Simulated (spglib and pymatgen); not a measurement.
## Sr2H3I structure problem

The cell below is in an arbitrary setting: basis, origin, orientation and order of atoms are not standard.

```
Sr2H3I
1.0
    6.22018     1.70148     3.52373
    2.27758     2.58046    10.05887
    3.41151    -1.19866     2.21936
H I Sr
3 1 2
Direct
  0.59382   0.20042   0.59787
  0.11773   0.34317   0.59787
  0.64165   0.48592   0.59787
  0.61773   0.84317   0.59787
  0.27241   0.52183   0.59787
  0.96306   0.16451   0.59787
```

Problem. Find the space group, the conventional cell and the occupied Wyckoff positions.

Solution. Trigonal, point group -3m, Pearson symbol hP6; the primitive cell holds 6 atoms. Sites, in one of the equivalent choices of origin:

Space group P-3m1 (No. 164); a = b = 4.2427 Å, c = 7.6828 Å, α = β = 90.00°, γ = 120.00°

```tsv
atom	site	symmetry	x	y	z
Sr	2d	3m.	0.3333	0.6667	0.3213
H	1b	-3m.	0.0000	0.0000	0.5000
H	2d	3m.	0.6667	0.3333	0.3572
I	1a	-3m.	0.0000	0.0000	0.0000
```

Structure: Materials Project mp-1019269, relaxed with DFT. Worked out with spglib and pymatgen to 0.01 Å.
